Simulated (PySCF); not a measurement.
BeF, SMILES [Be+][F], charge +1. Atoms are numbered in the order given.

```xyz
2

Be     0.0000     0.0000    -0.9123
F      0.0000     0.0000     0.4055
```
Charge +1, spin multiplicity 1.

Geometry: PBE0-D3(BJ)/def2-TZVPD. The multiplicity is an assumed one; other spin states were not compared.

Method: M06-2X/def2-TZVPD run with PySCF.

Gas-phase values at a fixed geometry.

Computed frontier levels, gap, dipole moment and polarisability:
The highest occupied level is -21.41 eV, the lowest empty level is -11.01 eV and the orbital gap is 10.40 eV. The dipole moment about the centre of nuclear charge is 7.77 D and the mean static polarisability is 6.8 bohr³ (1.00 Å³). The polarisability, principal values is 6.3, 6.3, 7.6 bohr³.
